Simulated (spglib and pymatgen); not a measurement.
Space group Pnma (No. 62); a = 7.2242 Å, b = 9.6121 Å, c = 6.3669 Å, α = β = γ = 90.00°

```
atom  site  symmetry       x       y       z
----  ----  --------  ------  ------  ------
Yb      8d         1  0.1721  0.0701  0.1693
Yb      4c       .m.  0.0463  0.2500  0.6443
Ni      4c       .m.  0.3870  0.2500  0.4476
```

Problem. What layers does a cut along (100) meet, and what is the surface unit cell?

Solution. Surface mesh 6.367 Å × 9.612 Å, angle 90.0°, area 61.20 Å². The stacking repeats (up to a lateral shift) every 7.224 Å. Layers (atoms within 0.1 Å grouped), per mesh:

```tsv
layer	height (Å)	atoms	gap to next (Å)
1	0.00	Yb2	0.43
2	0.43	Ni	0.48
3	0.91	Yb	0.67
4	1.58	Yb	0.48
5	2.06	Ni	0.43
6	2.49	Yb2	1.13
7	3.61	Yb2	0.43
8	4.04	Ni	0.48
9	4.52	Yb	0.67
10	5.19	Yb	0.48
11	5.67	Ni	0.43
12	6.10	Yb2	1.13
```

The structure is the DFT-relaxed one (GGA, GGA+U or r2SCAN) of Materials Project entry mp-1189509. (spglib and pymatgen; tolerance 0.01 Å.)
